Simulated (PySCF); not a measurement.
Gas-phase reaction: C₂HF + 2 SiH₃ ⇌ SiHF + vinylsilane

Energies from PySCF, thermal terms from the rigid-rotor harmonic-oscillator model, ideal gas at 1 bar. † marks an energy on the PBE0/def2-TZVP geometry and frequencies; other levels use their own. MP2 freezes the core. Open shells (unrestricted): SiH₃ (multiplicity 2); the rest are closed-shell singlets. SiHF: computed as isolated molecules; such fragments, hydroxides, amides, oligomers or adducts are transient or little studied in the gas. MP2 isn't extrapolated to the basis-set limit; its ΔH°(298 K) is -498.5 kJ in def2-SVP and -543.3 kJ in def2-TZVPP. The harmonic model lacks anharmonicity and excited electronic states, which grow with temperature; levels with a mode under 35 cm⁻¹ are left out. Internal rotation in vinylsilane is treated as a harmonic vibration of one conformer, which makes the entropy rough.

ΔH° and ΔS° at 298 K: BLYP/def2-TZVP† -517 kJ, -138 J/K; MP2/def2-SVP† -498 kJ, -138 J/K; MP2/def2-TZVPP† -543 kJ, -138 J/K; PBE/def2-SVP -493 kJ, -138 J/K; PBE/def2-TZVP† -517 kJ, -138 J/K.

**Question.** With the heat capacities included, give log10 K (1 bar) at 500, 600, 1600, 1800, 2500 K from BLYP/def2-TZVP†, MP2/def2-SVP†, MP2/def2-TZVPP†, PBE/def2-SVP, PBE/def2-TZVP†.

**Answer.** 
| T (K) | BLYP/def2-TZVP† | MP2/def2-SVP† | MP2/def2-TZVPP† | PBE/def2-SVP | PBE/def2-TZVP† |
|---|---|---|---|---|---|
| 500 | 46.7 | 44.8 | 49.5 | 44.2 | 46.7 |
| 600 | 37.6 | 36.1 | 40.0 | 35.6 | 37.7 |
| 1600 | 9.4 | 8.9 | 10.3 | 8.7 | 9.4 |
| 1800 | 7.6 | 7.1 | 8.4 | 6.9 | 7.6 |
| 2500 | 3.4 | 3.1 | 4.0 | 3.0 | 3.4 |
